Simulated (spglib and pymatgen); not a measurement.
**LaSi₃Ir: one structure**

```
CELL_PARAMETERS angstrom
     -2.14391     2.14391     4.93750
      2.14391    -2.14391     4.93750
      2.14391     2.14391    -4.93750
ATOMIC_POSITIONS crystal
  La 0.00146 0.00146 0.00000
  Si 0.23785 0.73785 0.50000
  Si 0.73785 0.23785 0.50000
  Si 0.58746 0.58746 0.00000
  Ir 0.34588 0.34588 0.00000
```

Convert this structure to an XYZ file.


```xyz
5
Lattice="-2.1439 2.1439 4.9375 2.1439 -2.1439 4.9375 2.1439 2.1439 -4.9375" Properties=species:S:1:pos:R:3 pbc="T T T"
La     0.0000     0.0000     0.0144
Si     2.1439     0.0000     2.3488
Si     0.0000     2.1439     2.3488
Si     0.0000     0.0000     5.8012
Ir     0.0000     0.0000     3.4156
```

Structure: Materials Project mp-2914, relaxed with DFT. By spglib and pymatgen, symprec 0.01 Å.
